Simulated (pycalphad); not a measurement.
Source of the numbers: pycalphad with the COST 507 light-alloy database (1999); pressure 1 atm. These are 1990s assessments: newer ones move some temperatures and phases. Amounts are mole fractions of atoms.

Question: Give the equilibrium state of Al-57.1Zn (at.%) at 730 K.

Answer: 
```
T = 730.00 K, P = 101325 Pa, N = 1 mol of atoms
G = -33553 J/mol, H = 19627 J/mol, S = 72.85 J/(mol K)  (SER reference)
chemical potentials (J/mol): Al -27511, Zn -38093
phase             fraction      x(Al)      x(Zn)
LIQUID              0.6310     0.2927     0.7073
FCC_A1              0.3690     0.6621     0.3379
```

Question: Give the equilibrium state of Al-57.1Zn (at.%) at 530 K.

Answer: 
```
T = 530.00 K, P = 101325 Pa, N = 1 mol of atoms
G = -21091 J/mol, H = 6887 J/mol, S = 52.79 J/(mol K)  (SER reference)
chemical potentials (J/mol): Al -17195, Zn -24018
phase             fraction      x(Al)      x(Zn)
HCP_ZN              0.5262     0.0129     0.9871
FCC_A1              0.4738     0.8910     0.1090
```

FCC_A1 is fcc; HCP_ZN is hcp (Zn).
